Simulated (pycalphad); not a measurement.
Computed with pycalphad from the COST 507 light-alloy database (1999), at 1 atm. The database dates from 1999; later assessments differ in places, in temperatures and in the compounds included. Kinetics are ignored, which matters at the lower temperatures.

Molar enthalpy of Ti-19Fe (at.%) in equilibrium (SER reference):

```json
[
 {"T (°C)": "1877", "H (kJ/mol)": "72.18", "phases": "liquid"},
 {"T (°C)": "1777", "H (kJ/mol)": "67.55", "phases": "liquid"},
 {"T (°C)": "1677", "H (kJ/mol)": "62.93", "phases": "liquid"},
 {"T (°C)": "1577", "H (kJ/mol)": "58.32", "phases": "liquid"},
 {"T (°C)": "1477", "H (kJ/mol)": "53.77", "phases": "liquid"},
 {"T (°C)": "1377", "H (kJ/mol)": "49.40", "phases": "liquid"},
 {"T (°C)": "1327", "H (kJ/mol)": "47.29", "phases": "liquid"},
 {"T (°C)": "1277", "H (kJ/mol)": "45.23", "phases": "liquid"},
 {"T (°C)": "1177", "H (kJ/mol)": "36.32", "phases": "bcc + liquid"},
 {"T (°C)": "1077", "H (kJ/mol)": "29.55", "phases": "bcc"},
 {"T (°C)": "1027", "H (kJ/mol)": "27.98", "phases": "bcc"},
 {"T (°C)": "977", "H (kJ/mol)": "26.43", "phases": "bcc"},
 {"T (°C)": "877", "H (kJ/mol)": "23.20", "phases": "bcc + FETI"},
 {"T (°C)": "777", "H (kJ/mol)": "19.68", "phases": "bcc + FETI"},
 {"T (°C)": "677", "H (kJ/mol)": "16.31", "phases": "bcc + FETI"},
 {"T (°C)": "577", "H (kJ/mol)": "13.08", "phases": "bcc + FETI"},
 {"T (°C)": "477", "H (kJ/mol)": "5.45", "phases": "hcp + FETI"},
 {"T (°C)": "377", "H (kJ/mol)": "2.51", "phases": "hcp + FETI"},
 {"T (°C)": "277", "H (kJ/mol)": "-0.33", "phases": "hcp + FETI"}
]
```

Cooling from 1277 °C to 1077 °C, across the freezing range, releases 15.7 kJ/mol, or 317 J/g. The slope is 41 J/(mol K) in the liquid and 31 J/(mol K) just below the solidus, where it includes any heat of precipitation. Liquidus 1273 °C, solidus 1126 °C. Changes were sought between steps of 50 K, so a narrower field can be missed.

Database names, with the compositions (at.%) that they take in these runs: FETI: Ti 50 Fe 50.
